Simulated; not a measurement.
# How many bands does the GW gap of BaSrYNbO6 (F-43m) need?, part 2 of 2

Aim: see how the G0W0 gap of BaSrYNbO6 (F-43m) on PBE moves with empty bands and screening cutoff, and what each rung costs.

G0W0 on PBE, plane waves, PAW; PAW set soft_1. Known limits of the many-body steps: not at the basis limit; no spin-orbit coupling; coarse k mesh.

So far. Step 4 (843 empty bands, screening to 180 eV): Against the run with 4×4×4 mesh, 391 empty bands, screening to 108 eV, PAW set soft_1 files, the gap moves by +0.06 eV.

**5. Changing the k mesh: 2×2×2 mesh, 391 empty bands, screening to 108 eV, PAW set soft_1 files**

Only the mesh changes. It samples the long-range screening, which converges on its own terms. Bands and cutoff differ from the step before, so it is read against an earlier run that matches them.

Contents of input.yaml:

```yaml
crystal:
  lattice:
    - [0.0, 4.25246443, 4.25246443]
    - [4.25246443, 0.0, 4.25246443]
    - [4.25246443, 4.25246443, 0.0]
  atoms:
    - { symbol: Ba, position: [0.25, 0.25, 0.25] }
    - { symbol: Sr, position: [0.75, 0.75, 0.75] }
    - { symbol: "Y", position: [0.5, 0.5, 0.5] }
    - { symbol: Nb, position: [0.0, 0.0, 0.0] }
    - { symbol: O, position: [0.76289763, 0.23710237, 0.23710237] }
    - { symbol: O, position: [0.23710237, 0.76289763, 0.76289763] }
    - { symbol: O, position: [0.76289763, 0.76289763, 0.23710237] }
    - { symbol: O, position: [0.23710237, 0.23710237, 0.76289763] }
    - { symbol: O, position: [0.23710237, 0.76289763, 0.23710237] }
    - { symbol: O, position: [0.76289763, 0.23710237, 0.76289763] }
kpoints:
  mp_grid: { grid: [2, 2, 2] }
hamiltonian:
  xc: pbe
  pseudopotentials: { kind: paw, paw: { folder: soft_1 } }
scf:
  occupations: { method: fixed }
gw:
  n_empty_bands: 391
  ecut_chi: 108
  qp_bands: [v3, c3]
  qp_kpoints: band_edges
  screening: { model: contour_deformation }
```

On the command line:

```
> dft run input.yaml --threads 2 --pin off --max-ram 92160MiB --backend cuda --events-out ev --progress --plain --runs-dir out --devices 1 --max-vram 13GiB
```

Numbers of over 12 decimals in the logs are rounded to 6 here.

Output:

```text
GPUs: using 1 of 1 available (devices: 1).
[...]
GPU FFT provider: cuFFT
GPU libraries: cuBLAS 13.8.2, cuFFT 12.4.0, cuSOLVER 12.3.4
Crystal: 10 atoms, lattice volume = 153.798 Å³
Basis set: ecut = 420 eV, 2975 PW (Γ)
Bands: 50, of which v1, the nominal top of the filled ones, is band 40 counted from 1 (39 counted from 0)
Symmetry: 24 space group operations
[...]
k-points: 3 of 8
[...]
1    39      8.1466   -24.5975     4.6399   -19.4277  0.7317     7.6115     7.6167  root
[...]
2    40      8.6467   -25.3431     4.6568   -20.2390  0.7325     8.1959     8.1993  root
     2    41     11.6710   -11.3545    -5.0638   -17.3990  0.7840    12.6655    12.6517  root
     2    42     12.9586   -14.6812    -5.0895   -20.9817  0.7516    14.1958    14.1697  root
     2    43     12.9586   -14.6812    -5.0895   -20.9817  0.7516    14.1958    14.1697  root
[key lines of the parts left out:]
SCF converged after 9 iterations
Free energy (F): -21315.210982 eV
Fermi energy:    8.700875 eV
```

Elapsed: 9.5 s, on 1 × NVIDIA H100 80GB HBM3 (shared by 6 runs) with 2 threads of AMD EPYC 7R13 (Zen 3), shared host; peak memory 1.2 GiB; 8.9 s of CPU time.

Numbers from this step:

* bands summed: 431
* RPA ε∞ on this mesh (eigenvalues): 5.134, 5.134, 5.134
* plane waves in the screening matrix: 387
* G0W0 gap on the mesh: 4.298 eV
* k of the valence top: 0, 0, 0
* k of the conduction bottom: 0, 0, 0
* starting gap on the mesh: 2.919 eV
* least direct G0W0 gap on the computed points: 4.298 eV

Against the run with 4×4×4 mesh, 391 empty bands, screening to 108 eV, PAW set soft_1 files, the gap moves by −0.08 eV, while the start moved by −0.04 eV.

**6. Changing the frequency model: 4×4×4 mesh, 843 empty bands, screening to 180 eV, plasmon pole, PAW set soft_1 files**

A plasmon pole stands in for the full frequency dependence of the screening; this run shows what that costs in accuracy. Bands and cutoff differ from the step before, so it is read against an earlier run that matches them.

Changes to input.yaml since step 5:

```diff
@@ -17,3 +17,3 @@
 kpoints:
-  mp_grid: { grid: [2, 2, 2] }
+  mp_grid: { grid: [4, 4, 4] }
 hamiltonian:
@@ -24,6 +24,6 @@
 gw:
-  n_empty_bands: 391
-  ecut_chi: 108
+  n_empty_bands: 843
+  ecut_chi: 180.0
   qp_bands: [v3, c3]
   qp_kpoints: band_edges
-  screening: { model: contour_deformation }
+  screening: { model: godby_needs }
```

Output:

```text
GPUs: using 1 of 1 available (devices: 1).
[...]
GPU FFT provider: cuFFT
GPU libraries: cuBLAS 13.8.2, cuFFT 12.4.0, cuSOLVER 12.3.4
Crystal: 10 atoms, lattice volume = 153.798 Å³
Basis set: ecut = 420 eV, 2975 PW (Γ)
Bands: 50, of which v1, the nominal top of the filled ones, is band 40 counted from 1 (39 counted from 0)
Symmetry: 24 space group operations
[...]
k-points: 8 of 64 (time reversal used)
[...]
1    39      8.3916   -24.8848     4.4111   -19.8480  0.7637     7.7631     7.7659  root
[...]
7    40      8.2647   -24.7042     4.3864   -19.6673  0.7644     7.6110     7.6141  root
     7    41     12.3773   -13.0567    -4.9845   -19.0736  0.8021    13.4166    13.4097  root
     7    42     12.3884   -13.1325    -4.9677   -19.1516  0.8016    13.4468    13.4399  root
     7    43     12.9471   -14.6775    -5.1023   -20.9735  0.7886    14.1497    14.1407  root
[key lines of the parts left out:]
SCF converged after 9 iterations
Free energy (F): -21315.396708 eV
Fermi energy:    8.660314 eV
```

It took 84 s on 1 × NVIDIA H100 80GB HBM3 (shared by 6 runs) with 2 threads; peak memory 5.9 GiB.

Numbers from this step:

| Item | Value |
| --- | --- |
| bands summed | 883 |
| plasmon-pole fit frequency | 26.78 eV |
| RPA ε∞ on this mesh (eigenvalues) | 4.472, 4.472, 4.472 |
| plane waves in the screening matrix | 869 |
| G0W0 gap on the mesh | 4.404 eV |
| k of the valence top | 0, 0, 0 |
| k of the conduction bottom | 0, 0, 0 |
| starting gap on the mesh | 2.957 eV |
| least direct G0W0 gap on the computed points | 4.404 eV |

Against the run with 4×4×4 mesh, 843 empty bands, screening to 180 eV, PAW set soft_1 files, the gap moves by −0.03 eV.

**7. Changing the files and raising the bands: 4×4×4 mesh, 1250 empty bands, screening to 234 eV, hard PAW files**

Other atomic data (hard PAW) test the pseudisation: the cutoff goes from 420 to 930 eV, with the same valence electrons. Bands and screening cutoff change too, so the step is no clean test of the files.

This step: G0W0 on PBE, plane waves, PAW.

Changes to input.yaml since step 6:

```diff
@@ -20,3 +20,3 @@
   xc: pbe
-  pseudopotentials: { kind: paw, paw: { folder: soft_1 } }
+  pseudopotentials: { kind: paw, source: dft }
 scf:
@@ -24,6 +24,6 @@
 gw:
-  n_empty_bands: 843
-  ecut_chi: 180.0
+  n_empty_bands: 1250
+  ecut_chi: 234.0
   qp_bands: [v3, c3]
   qp_kpoints: band_edges
-  screening: { model: godby_needs }
+  screening: { model: contour_deformation }
```

Output:

```text
GPUs: using 1 of 1 available (devices: 1).
[...]
GPU FFT provider: cuFFT
GPU libraries: cuBLAS 13.8.2, cuFFT 12.4.0, cuSOLVER 12.3.4
Crystal: 10 atoms, lattice volume = 153.798 Å³
Basis set: ecut = 930 eV, 9841 PW (Γ)
Bands: 50, of which v1, the nominal top of the filled ones, is band 40 counted from 1 (39 counted from 0)
Symmetry: 24 space group operations
[...]
k-points: 8 of 64 (time reversal used)
[...]
1    39      8.4583   -24.8842     4.1591   -19.8453  0.7281     7.5646     7.5786  root
[...]
7    40      8.3310   -24.7022     4.1459   -19.6627  0.7278     7.4228     7.4376  root
     7    41     12.4412   -13.0500    -5.2432   -19.0645  0.7673    13.2210    13.2125  root
     7    42     12.4522   -13.1258    -5.2295   -19.1428  0.7669    13.2486    13.2398  root
     7    43     13.0126   -14.6710    -5.4396   -20.9654  0.7475    13.8798    13.8674  root
[key lines of the parts left out:]
SCF converged after 9 iterations
Free energy (F): -21310.650990 eV
Fermi energy:    8.727296 eV
```

It took 2.2 min on 1 × NVIDIA H100 80GB HBM3 (shared by 6 runs) with 2 threads; peak memory 6.1 GiB; 3.3 min of CPU time.

Numbers from this step:

| Property | Result |
| --- | --- |
| bands summed | 1290 |
| RPA ε∞ on this mesh (eigenvalues) | 4.470, 4.470, 4.470 |
| plane waves in the screening matrix | 1243 |
| G0W0 gap on the mesh | 4.493 eV |
| k of the valence top | 0, 0, 0 |
| k of the conduction bottom | 0, 0, 0 |
| starting gap on the mesh | 2.951 eV |
| least direct G0W0 gap on the computed points | 4.493 eV |

Against the run with 4×4×4 mesh, 843 empty bands, screening to 180 eV, PAW set soft_1 files, the gap moves by +0.06 eV.

**8. Convergence and cost**

Times are wall times on 1 × NVIDIA H100 80GB HBM3 (shared by 6 runs) with 2 threads of AMD EPYC 7R13 (Zen 3), shared host, good to a factor of about two.

```csv
mesh,files,frequency,bands summed,cutoff (eV),start (eV),G0W0 (eV),time,host memory (GiB)
4×4×4,PAW set soft_1,contour deformation,178,54,2.957,4.502,18 s,1.2
4×4×4,PAW set soft_1,contour deformation,431,108,2.957,4.375,35 s,1.6
4×4×4,PAW set soft_1,contour deformation,883,180,2.957,4.437,84 s,2.7
2×2×2,PAW set soft_1,contour deformation,431,108,2.919,4.298,9.5 s,1.2
4×4×4,PAW set soft_1,plasmon pole,883,180,2.957,4.404,84 s,5.9
4×4×4,hard PAW,contour deformation,1290,234,2.951,4.493,2.2 min,6.1
```

How the two edges are built up, in eV (the quasiparticle level is the starting level plus Σx plus Σc less Vxc):

```csv
run,edge,start,Σx,Σc,Vxc,Z,QP
178 bands,valence top,8.66,-25.42,4.82,-20.40,0.74,8.47
178 bands,conduction bottom,11.62,-11.35,-4.25,-16.95,0.80,12.97
431 bands,valence top,8.66,-25.42,4.57,-20.40,0.74,8.21
431 bands,conduction bottom,11.62,-11.35,-4.63,-16.95,0.79,12.59
883 bands,valence top,8.66,-25.42,4.34,-20.40,0.73,7.99
883 bands,conduction bottom,11.62,-11.35,-4.79,-16.95,0.79,12.42
```

**9. Summary of results**

```json
{
  "178 bands, 54 eV": "4.502 eV",
  "431 bands, 108 eV": "4.375 eV",
  "883 bands, 180 eV": "4.437 eV",
  "mesh and start": "4×4×4, PBE"
}
```

**Reading.** From 178 to 883 bands the gap moves by −0.06 eV while the time grows 4.7-fold. Σc changes by −0.48 eV at the valence top and −0.54 eV at the conduction bottom, so the levels themselves move more than the gap between them. The gap turns back along the series, so no limit is drawn from it. On the 2×2×2 mesh in place of 4×4×4 the gap differs by −0.08 eV, of which −0.04 eV is already in the start. The plasmon-pole model gives −0.03 eV against contour deformation, 2 % of the correction, and saved no time in this program. With hard PAW files and 1290 bands the gap is 4.49 eV. The many-body steps are scalar-relativistic: spin-orbit coupling is not in them.

[Paths, hosts, dates, memory and timing lines, banners, echoed tables and standing remarks are left out of the program output.]

[Logs are printed without paths, hosts, clocks, repeated set-up lines and the standing remarks that a program may print on its own settings, such as how far it seeks lower states.]

[Runs of the session that timed out or met a known fault of the program may be left out.]

[Cells called generated may have been cut or substituted from an entry of the Crystallography Open Database or the Materials Project.]

[Hosts, paths, dates, database ids (printed as entryN), source tags and the programs' standing remarks are cut or masked in the printed files.]
